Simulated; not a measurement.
Input file for the program: R-CCSD(T)/cc-pVTZ on CH4BBrO (SMILES COBBr), a point of a torsion scan. The run froze 17 orbitals, filled d shells among them.

Input for the program:
```yaml
crystal:
  periodic: [false, false, false]
  atoms:
    - {symbol: C, position_ang: [-1.26956145, 0.05318226, 0.15416040]}
    - {symbol: O, position_ang: [0.09890060, -0.13562701, 0.13278688]}
    - {symbol: B, position_ang: [1.36746266, -0.28950677, 0.17363326]}
    - {symbol: Br, position_ang: [2.07980642, -1.97849532, 0.75335150]}
    - {symbol: H, position_ang: [-1.50042296, 1.11368616, 0.30327859]}
    - {symbol: H, position_ang: [-1.72030730, -0.53885197, 0.95839883]}
    - {symbol: H, position_ang: [-1.68547602, -0.27280237, -0.80299307]}
    - {symbol: H, position_ang: [2.15285372, 0.53613168, -0.13669221]}
basis:
  gaussian:
    orbitals: cc-pVTZ
magnetization: {spin_polarized: false}
correlation: {method: ccsd_t, electrons: outside_noble_gas}
scf: {lower_state_search: off}
```

Output:

```
WARN dft: RAYON_NUM_THREADS=1 ignored (pool sized by the plan → 1); use --threads N
Functional definition: HF
these checks for a lower state are left out or cut short: stability, starts, cluster_reference, orbital_swaps, neighbouring_geometries, increment
integrals: 0.69 GiB planned
1124 factors; integrals over basis functions are off by at most 1.2e-3 eV
mean field: 0.60 GiB planned
mean field evaluation 1: about -73803.6487 eV, gradient 3.0e1 eV
mean field evaluation 2: about -73803.7992 eV, gradient 3.0e1 eV
mean field evaluation 4: about -73805.7864 eV, gradient 3.6e0 eV
mean field evaluation 8: about -73805.8274 eV, gradient 2.4e-1 eV
mean field -73805.82765937 eV, -2712.3141390950 hartree, gradient 3.6e-6 eV, S^2 0.000000; 0 other end points of the search recorded, 0 dependent functions left out
17 core orbitals not correlated
reference -73805.82765937 eV, -2712.3141390950 hartree; 12, 12 occupied and 160, 160 virtual orbitals, 1124 factors
second order -18.15611332 eV of doubles, -0.00000000 eV of singles
coupled cluster: 1.83 GiB planned
cycle   1  -18.60594007 eV  change   -4.5e-1 eV  update   9.1e-2
cycle   2  -19.03293077 eV  change   -4.3e-1 eV  update   2.6e-2
cycle   3  -19.12874209 eV  change   -9.6e-2 eV  update   1.4e-2
cycle   4  -19.11822268 eV  change    1.1e-2 eV  update   3.6e-3
cycle   5  -19.11713787 eV  change    1.1e-3 eV  update   1.6e-3
cycle   6  -19.11759207 eV  change   -4.5e-4 eV  update   4.6e-4
cycle   7  -19.11731316 eV  change    2.8e-4 eV  update   1.4e-4
cycle   8  -19.11730281 eV  change    1.0e-5 eV  update   3.6e-5
cycle   9  -19.11731620 eV  change   -1.3e-5 eV  update   1.0e-5
perturbative correction -0.73327323 eV, -0.0269472940 hartree
Total energy: -73825.67824879 eV, -2713.0436348010 hartree
Checks for a lower state left out: stability, starts, cluster_reference, orbital_swaps, neighbouring_geometries, increment
```

Self-consistency was reached.

Cost: about 40 core-seconds (a rough figure).
